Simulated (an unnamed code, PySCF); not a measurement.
This unnamed-code input computes a PBE0/def2-TZVPD energy:

Input for the unnamed code:
```yaml
crystal:
  periodic: [false, false, false]
  atoms:
    - {symbol: O, position_ang: [0.03473276, 1.37121049, -0.15560271]}
    - {symbol: C, position_ang: [-0.00200346, 0.03729429, 0.36420643]}
    - {symbol: H, position_ang: [0.87645921, 1.77193603, 0.08647695]}
    - {symbol: H, position_ang: [0.00910207, 0.07921401, 1.46234454]}
    - {symbol: C, position_ang: [-1.31970711, -0.56309653, -0.08808575]}
    - {symbol: C, position_ang: [1.19986002, -0.76878590, -0.10984398]}
    - {symbol: H, position_ang: [-1.35501537, -0.61456154, -1.17813230]}
    - {symbol: H, position_ang: [1.21076781, -0.82473828, -1.20020714]}
    - {symbol: H, position_ang: [-2.15396266, 0.04997558, 0.25341600]}
    - {symbol: H, position_ang: [2.13534819, -0.30892154, 0.21970999]}
    - {symbol: H, position_ang: [-1.44042888, -1.57076510, 0.31269607]}
    - {symbol: H, position_ang: [1.17097078, -1.78429425, 0.29085725]}
basis:
  gaussian:
    orbitals: def2-TZVPD
hamiltonian:
  xc: {name: PBE0}
output: {forces: true}
```

### Question
Write an input for the same energy in PySCF and say what it gives.

### Answer

```python
from pyscf import gto, scf, dft

mol = gto.M(
    atom='''
    O     0.03473276    1.37121049   -0.15560271
    C    -0.00200346    0.03729429    0.36420643
    H     0.87645921    1.77193603    0.08647695
    H     0.00910207    0.07921401    1.46234454
    C    -1.31970711   -0.56309653   -0.08808575
    C     1.19986002   -0.76878590   -0.10984398
    H    -1.35501537   -0.61456154   -1.17813230
    H     1.21076781   -0.82473828   -1.20020714
    H    -2.15396266    0.04997558    0.25341600
    H     2.13534819   -0.30892154    0.21970999
    H    -1.44042888   -1.57076510    0.31269607
    H     1.17097078   -1.78429425    0.29085725
    ''',
    basis='def2-tzvpd',
    charge=0,
    spin=0,
    verbose=4,
)

mf = dft.RKS(mol, xc='pbe0').density_fit(auxbasis='def2-universal-jkfit')
mf.grids.level = 3
mf.conv_tol = 1e-9
mf.max_cycle = 100
mf.max_memory = 1500
mf.kernel()
if not mf.converged:
    mf = mf.newton()
    mf.kernel(mf.make_rdm1())
mf.analyze()
```
It gives -194.20631 Eh, and the unnamed code -194.20622 Eh, a difference of 0.09 mEh, from the treatment of integrals and grids.
